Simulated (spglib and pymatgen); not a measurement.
## BaPrFeCuO₅ structure problem

Space group P4mm (No. 99); a = 3.9602 Å, b = 3.9602 Å, c = 7.9872 Å, α = 90.00°, β = 90.00°, γ = 90.00°

```
atom  site  symmetry       x       y       z
----  ----  --------  ------  ------  ------
Ba      1b       4mm  0.5000  0.5000  0.7647
Pr      1b       4mm  0.5000  0.5000  0.2353
Fe      1a       4mm  0.0000  0.0000  0.4861
Cu      1a       4mm  0.0000  0.0000  0.0135
O       2c      2mm.  0.0000  0.5000  0.0379
O       2c      2mm.  0.0000  0.5000  0.4219
O       1a       4mm  0.0000  0.0000  0.7186
```

### Question
Treat the ions as point charges Ba +2, Pr +3, Fe +3, Cu +2, O -2: what are the Madelung potentials and the lattice sum per formula unit?

### Answer
Ewald energy -246.10 eV per BaPrFeCuO5 (-23745 kJ/mol). Potentials: Ba (1b) -19.15 V, Pr (1b) -27.62 V, Fe (1a) -33.36 V, Cu (1a) -26.95 V, O (2c at 0.000, 0.500, 0.038) 20.02 V, O (2c at 0.000, 0.500, 0.422) 24.08 V, O (1a) 20.34 V (zero of potential: the cell average). This is the point-charge term alone, without repulsion, polarisation or covalency.

Coordinates from mp-1206136 of the Materials Project (computed, not measured). (spglib and pymatgen; tolerance 0.01 Å.)
